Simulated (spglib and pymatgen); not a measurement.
```cif
data_Mn3O18Sb6
_chemical_formula_sum 'Mn3 Sb6 O18'
_space_group_name_H-M_alt 'P321'
_space_group_IT_number 150
_space_group_name_Hall 'P 3 2"'
_cell_length_a 8.83132
_cell_length_b 8.83132
_cell_length_c 4.71931
_cell_angle_alpha 90.000
_cell_angle_beta 90.000
_cell_angle_gamma 120.000
loop_
_atom_site_label
_atom_site_type_symbol
_atom_site_symmetry_multiplicity
_atom_site_Wyckoff_symbol
_atom_site_fract_x
_atom_site_fract_y
_atom_site_fract_z
_atom_site_occupancy
Mn1 Mn 3 e 0.00000 0.63236 0.00000 1
Sb1 Sb 1 a 0.00000 0.00000 0.00000 1
Sb2 Sb 2 d 0.66667 0.33333 0.49328 1
Sb3 Sb 3 f 0.69499 0.69499 0.50000 1
O1 O 6 g 0.22122 0.44513 0.28071 1
O2 O 6 g 0.52886 0.11679 0.26981 1
O3 O 6 g 0.21359 0.11002 0.23619 1
```

Q: With the formal charges Mn +2, Sb +5, O -2, give the electrostatic site potentials and the Ewald energy per formula unit.

A: Ewald energy -430.91 eV per Mn(SbO3)2 (-41576 kJ/mol). Potentials: Mn (3e) -27.08 V, Sb (1a) -50.89 V, Sb (2d) -50.09 V, Sb (3f) -50.18 V, O (6g at 0.221, 0.445, 0.281) 25.09 V, O (6g at 0.529, 0.117, 0.270) 25.12 V, O (6g at 0.214, 0.110, 0.236) 26.03 V (zero of potential: the cell average). This is the point-charge term alone, without repulsion, polarisation or covalency.

Coordinates from mp-22576 of the Materials Project (computed, not measured). Analysis: spglib and pymatgen, 0.01 Å.
